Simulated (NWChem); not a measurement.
Molecule: CH4ClFOSi; SMILES CO[SiH](F)Cl

```xyz
9

Si     0.2670    -0.0572     0.3814
F      1.7476     0.0924    -0.2850
Cl    -0.5003    -1.8908    -0.1228
O     -0.7587     1.0742    -0.2498
C     -0.6015     2.4759    -0.0743
H      0.4331     0.0709     1.8570
H      0.2755     2.8613    -0.6387
H     -0.4794     2.7539     0.9975
H     -1.5121     2.9773    -0.4579
```
Atoms are numbered in this order, from 1.

All runs: NWChem. All runs use the structure optimised with PBE-D3(BJ)/def2-SVP. Total energies compare along this basis series because the functional is fixed.

```csv
level,basis functions,energy (Ha),highest occupied level (eV),orbital gap (eV),dipole (D)
TPSS/pcseg-1,98,-965.4081,-7.59,7.51,2.76
TPSS/aug-pcseg-1,159,-965.4261,-7.58,___,___
TPSS/pcseg-2,214,-965.6206,-7.56,7.33,2.43
TPSS/STO-3G,37,-954.0888,-3.35,6.56,3.10
TPSS/def2-SVP,98,-965.0774,-7.34,7.78,2.40
```

Task: Fill in the missing entries.

Result: 
- TPSS/aug-pcseg-1, orbital gap (eV): 6.98
- TPSS/aug-pcseg-1, dipole (D): 2.35
